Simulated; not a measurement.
Cartesian coordinates (Å):
SMILES: C(=CN)=O
```xyz
7

N     -1.1491    -0.0707    -0.0392
C      0.1332     0.5724    -0.0044
C      1.2481    -0.1273     0.0459
O      2.2124    -0.7747     0.0900
H     -1.3513    -0.6132     0.7894
H     -1.2938    -0.6389    -0.8626
H      0.2005     1.6524    -0.0191
```
Charge 0, multiplicity 1.

All values below come from frozen-core CCSD(T)/cc-pVQZ // B3LYP-D3(BJ)/def2-TZVP.

```
Property                        Value
----------------------  -------------
HF energy               -206.83441 Ha
MP2 correlation energy    -0.80037 Ha
```

**Question.** Estimate the CCSD correlation energy, the (T) correction, the total energy and the T1 diagnostic.

**Answer.** 
```yaml
CCSD correlation energy: -0.80419 Ha
"(T) correction": -0.03881 Ha
CCSD(T) total energy: -207.67741 Ha
T1 diagnostic: 0.015
```
